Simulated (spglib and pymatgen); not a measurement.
## NdFeSb3: one structure

```cif
data_Fe8Nd8Sb24
_chemical_formula_sum 'Nd8 Fe8 Sb24'
_space_group_name_H-M_alt 'Pbcm'
_space_group_IT_number 57
_space_group_name_Hall '-P 2c 2b'
_cell_length_a 12.72573
_cell_length_b 6.14734
_cell_length_c 12.13397
_cell_angle_alpha 90.000
_cell_angle_beta 90.000
_cell_angle_gamma 90.000
loop_
_space_group_symop_operation_xyz
  'x, y, z'
  '-x, -y, -z'
  '-x, -y, z+1/2'
  'x, y, -z+1/2'
  'x, -y+1/2, -z'
  '-x, y+1/2, z'
  '-x, y+1/2, -z+1/2'
  'x, -y+1/2, z+1/2'
loop_
_atom_site_label
_atom_site_type_symbol
_atom_site_symmetry_multiplicity
_atom_site_Wyckoff_symbol
_atom_site_fract_x
_atom_site_fract_y
_atom_site_fract_z
_atom_site_occupancy
Nd1 Nd 4 c 0.70140 0.25000 0.00000 1
Nd2 Nd 4 d 0.30490 0.22470 0.25000 1
Fe1 Fe 8 e 0.10040 0.46150 0.13860 1
Sb1 Sb 4 c 0.02790 0.75000 0.00000 1
Sb2 Sb 4 d 0.21640 0.73130 0.25000 1
Sb3 Sb 8 e 0.49730 0.48710 0.12360 1
Sb4 Sb 4 c 0.21930 0.25000 0.00000 1
Sb5 Sb 4 d 0.05760 0.11030 0.25000 1
```

Problem. List the strongest reflections for Cu Kα radiation (λ = 1.54184 Å).

Solution. Simulated powder pattern, Cu Kα, λ = 1.54184 Å (kinematic, ideal powder, no thermal factors, no anomalous dispersion; the 30 strongest lines at most, above 1 %, up to 2θ = 90°):

```
2θ (°)  I/Imax (%)       hkl
------  ----------  --------
24.92           19     (212)
28.05           30     (400)
29.05          8.3     (020)
29.44           19     (004)
29.52           13     (312)
29.91          9.2     (120)
30.29           23     (104)
32.35           64     (220)
32.70           45     (204)
33.43          7.9     (122)
35.03          100     (412)
35.26           10     (500)
36.09           27     (320)
36.41           35     (304)
41.84           75     (024)
47.78           12     (612)
49.06          9.1     (232)
51.13           22     (424)
54.79           10     (712)
55.45           11     (432)
55.91           25     (416)
60.22          8.7     (040)
61.10           16     (008)
62.19           14     (812)
65.14          8.7     (632)
66.35          8.1     (804)
70.23           14     (244)
70.84           13     (228)
87.49          7.6  (4 1 10)
89.37          9.4  (10 2 4)
```

Coordinates from mp-1201926 of the Materials Project (computed, not measured). (spglib and pymatgen; tolerance 0.01 Å.)
